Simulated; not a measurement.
A run for the program: R-PBE0/def2-TZVPP on CH5BOS (SMILES CB(O)S).

Input for the program:
```yaml
crystal:
  periodic: [false, false, false]
  atoms:
    - {symbol: C, position_ang: [-1.03826666, -0.34017732, -0.09726556]}
    - {symbol: B, position_ang: [0.31533750, 0.37373307, 0.23907562]}
    - {symbol: O, position_ang: [0.31170392, 1.70921533, 0.50613757]}
    - {symbol: S, position_ang: [1.91979051, -0.51750634, 0.29218591]}
    - {symbol: H, position_ang: [-1.25531983, -1.12969448, 0.62753177]}
    - {symbol: H, position_ang: [-0.99781148, -0.82289931, -1.07734476]}
    - {symbol: H, position_ang: [-1.87180718, 0.36349427, -0.09559274]}
    - {symbol: H, position_ang: [1.16962923, 2.09722574, 0.70844633]}
    - {symbol: H, position_ang: [1.44674400, -1.73339097, -0.01986687]}
basis:
  gaussian:
    orbitals: def2-TZVPP
hamiltonian:
  xc: {name: PBE0}
scf: {lower_state_search: off}
```

Output:

```
WARN dft: RAYON_NUM_THREADS=1 ignored (pool sized by the plan → 1); use --threads N
Functional definition: PBE0
these checks for a lower state are left out or cut short: stability, starts, cluster_reference, orbital_swaps, neighbouring_geometries, increment
integrals: 0.11 GiB planned
1110 factors; their error is unknown
mean field: 0.99 GiB planned
mean field evaluation 1: about -14665.0499 eV, gradient 6.6e1 eV
mean field evaluation 2: about -14657.3135 eV, gradient 8.9e1 eV
mean field evaluation 4: about -14673.4662 eV, gradient 3.8e0 eV
mean field evaluation 8: about -14673.4973 eV, gradient 6.0e-2 eV
mean field evaluation 16: about -14673.5069 eV, gradient 2.5e-5 eV
mean field -14673.50694530 eV, -539.2414341797 hartree, gradient 5.8e-6 eV, S^2 0.000000; 0 other end points of the search recorded, 0 dependent functions left out
reference -14673.50697341 eV, -539.2414352127 hartree; 20, 20 occupied and 185, 185 virtual orbitals, 1110 factors
Total energy: -14673.50697341 eV, -539.2414352127 hartree
Checks for a lower state left out: stability, starts, cluster_reference, orbital_swaps, neighbouring_geometries, increment
```

The run converged.

Cost: roughly 2.7 core-seconds.
